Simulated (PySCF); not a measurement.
Gas-phase reaction: 2 GaI + O ⇌ Ga2O + I2

Method: PySCF energies plus ideal-gas RRHO corrections (1 bar). † marks an energy on the PBE0/def2-TZVP geometry and frequencies. CCSD(T) freezes the core. Open shells (unrestricted): O (multiplicity 3); the rest are closed-shell singlets. Spin-orbit splitting is ignored; it lowers the true energy and changes the entropy of O. B3LYP is the form with VWN-RPA correlation. I: scalar-relativistic def2 core potential, no spin-orbit coupling. Ga: all electrons, no relativistic terms. CCSD(T) isn't extrapolated to the basis-set limit.

LDA/def2-TZVP† gives ΔH°(298 K) = -480 kJ.

Problem. What do ωB97M-V/def2-TZVP†, B3LYP/def2-TZVP†, CCSD(T)/def2-TZVPP† give?

Solution. ωB97M-V/def2-TZVP†: -356 kJ; B3LYP/def2-TZVP†: -342 kJ; CCSD(T)/def2-TZVPP†: -338 kJ. For scale, ΔH°(298 K) is -480 kJ at this level, -356 kJ at ωB97M-V/def2-TZVP†, and runs from -755 to -103 kJ over the 18 levels computed.
